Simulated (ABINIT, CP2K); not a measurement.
An ABINIT input for a self-consistent single point of InSb (Cmc2_1, 4 atoms in the cell) (DFT, LDA (PW92), plane waves, norm-conserving pseudopotentials (PseudoDojo nc-sr-04 LDA standard)):

```
# InSb, PseudoDojo nc-sr-04 LDA standard
pp_dirpath "./"
pseudos "In.upf, Sb.upf"
acell 3*1.0
rprim
         4.3700767009   -7.5638650296    0.0000000000
         4.3700767009    7.5638650296    0.0000000000
         0.0000000000    0.0000000000   14.3927210830
natom 4
ntypat 2
znucl 49 51
typat 1 1 2 2
xred
         0.3318800000    0.6681200000    0.4881500000
         0.6681200000    0.3318800000    0.9881500000
         0.3345000000    0.6655000000    0.8618500000
         0.6655000000    0.3345000000    0.3618500000
ecut 42
occopt 7
tsmear 0.2 eV
nband 36
kptopt 1
ngkpt 6 6 3
nshiftk 1
shiftk 0 0 0
nstep 100
toldfe 1.0e-09
prtwf 0
prtden 0
```

Q: Translate this input to CP2K.

A: This is the input that was run; spellings and numerical settings could be chosen otherwise.

```
&GLOBAL
  PROJECT calc
  RUN_TYPE ENERGY_FORCE
  PRINT_LEVEL MEDIUM
&END GLOBAL
&FORCE_EVAL
  METHOD Quickstep
  STRESS_TENSOR ANALYTICAL
  &DFT
    BASIS_SET_FILE_NAME BASIS_MOLOPT
    POTENTIAL_FILE_NAME GTH_POTENTIALS
    &QS
      METHOD GPW
      EPS_DEFAULT 1E-10
    &END QS
    &MGRID
      CUTOFF 500
      REL_CUTOFF 50
      NGRIDS 5
    &END MGRID
    &SCF
      SCF_GUESS ATOMIC
      EPS_SCF 1E-7
      MAX_SCF 100
      ADDED_MOS 7
      &DIAGONALIZATION
        ALGORITHM STANDARD
      &END DIAGONALIZATION
      &MIXING
        METHOD BROYDEN_MIXING
        ALPHA 0.2
        NBUFFER 10
      &END MIXING
      &SMEAR ON
        METHOD GAUSSIAN
        SIGMA [eV] 0.2
      &END SMEAR
    &END SCF
    &KPOINTS
      SCHEME MONKHORST-PACK 6 6 3
      GAMMA_CENTERED T
    &END KPOINTS
    &XC
      &XC_FUNCTIONAL PADE
      &END XC_FUNCTIONAL
    &END XC
    &PRINT
      &MO
        EIGENVALUES T
        OCCUPATION_NUMBERS T
        NDIGITS 8
        FILENAME mo
        &EACH
          QS_SCF 0
        &END EACH
        ADD_LAST NUMERIC
      &END MO
      &MULLIKEN ON
      &END MULLIKEN
    &END PRINT
  &END DFT
  &SUBSYS
    &CELL
      A 4.62264800 0.00000000 0.00000000
      B -2.30888100 4.00474000 0.00000000
      C 0.00000000 0.00000000 7.61630000
      PERIODIC XYZ
    &END CELL
    &COORD
      In      -0.00844516     2.67564689     3.71789684
      In       2.32221216     1.32909311     7.52604684
      Sb       0.00971545     2.66515447     6.56410815
      Sb       2.30405155     1.33958553     2.75595816
    &END COORD
    &KIND In
      BASIS_SET DZVP-MOLOPT-SR-GTH-q13
      POTENTIAL GTH-PADE-q13
    &END KIND
    &KIND Sb
      BASIS_SET DZVP-MOLOPT-SR-GTH-q5
      POTENTIAL GTH-PADE-q5
    &END KIND
  &END SUBSYS
  &PRINT
    &FORCES ON
    &END FORCES
    &STRESS_TENSOR ON
    &END STRESS_TENSOR
  &END PRINT
&END FORCE_EVAL
```

Basis settings and potentials, where a program has them, do not carry over. This input uses DFT LDA (Pade form), GPW, DZVP-MOLOPT-SR-GTH basis, GTH-PADE potentials (GTH_POTENTIALS). LDA parametrisations can differ slightly between programs. Both were run: pressure -2.06 GPa in ABINIT and -1.78 in CP2K; largest force 0.015 eV/Å in ABINIT and 0.014 in CP2K.

On ABINIT: the starting cell comes from a database of computed structures (which also holds hypothetical and non-ambient phases and stackings), without a prior relaxation at this level. The run gives no clean gap (levels at the Fermi energy touch, overlap or are partly filled at this smearing), which alone does not show that the compound is a metal.

On CP2K: the starting cell comes from a database of computed structures (which also holds hypothetical and non-ambient phases and stackings), without a prior relaxation at this level. Values carry the incompleteness of an atom-centred basis. The run gives no clean gap (levels at the Fermi energy touch, overlap or are partly filled at this smearing), which alone does not show that the compound is a metal.
